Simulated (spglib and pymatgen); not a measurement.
This cell was written in a non-standard basis with a shifted origin.

```
CELL_PARAMETERS angstrom
     -8.30962     7.96425     0.68168
      9.36101    -2.36571    -2.21662
    -12.09833    -4.49804    -2.01796
ATOMIC_POSITIONS crystal
  Al 0.57929 0.85245 0.96649
  Al 0.57929 0.35245 0.96649
  Al 0.57929 0.35245 0.46649
  Al 0.57929 0.85245 0.46649
  P  0.07639 0.39860 0.07397
  P  0.38048 0.31754 0.88039
  P  0.07639 0.01546 0.07397
  P  0.29715 0.61936 0.57397
  P  0.86143 0.46868 0.35901
  P  0.55268 0.16194 0.55259
  P  0.77810 0.38736 0.05259
  P  0.08219 0.68944 0.85901
  P  0.86143 0.08554 0.35901
  P  0.08219 0.30630 0.85901
  P  0.60590 0.54296 0.38039
  P  0.29715 0.23622 0.57397
  Si 0.01641 0.97632 0.40324
  Si 0.01567 0.97558 0.90324
  Si 0.14217 0.72858 0.52974
  Si 0.14291 0.72932 0.02974
```

Task: Determine the space group and list the independent atoms.

Result: Orthorhombic, point group mmm, Pearson symbol oP20; the primitive cell holds 20 atoms. Sites, in one of the equivalent choices of origin:

Space group Pnma (No. 62); a = 5.900 Å, b = 9.906 Å, c = 6.143 Å, α = β = γ = 90.00°

```
atom  site  symmetry       x       y       z
----  ----  --------  ------  ------  ------
Al      4a        -1  0.0000  0.0000  0.0000
Si      4c       .m.  0.0004  0.7500  0.4367
P       4c       .m.  0.1127  0.7500  0.0861
P       8d         1  0.3896  0.0584  0.1075
```

Structure: Materials Project mp-5168, relaxed with DFT. Analysis: spglib and pymatgen, 0.01 Å.
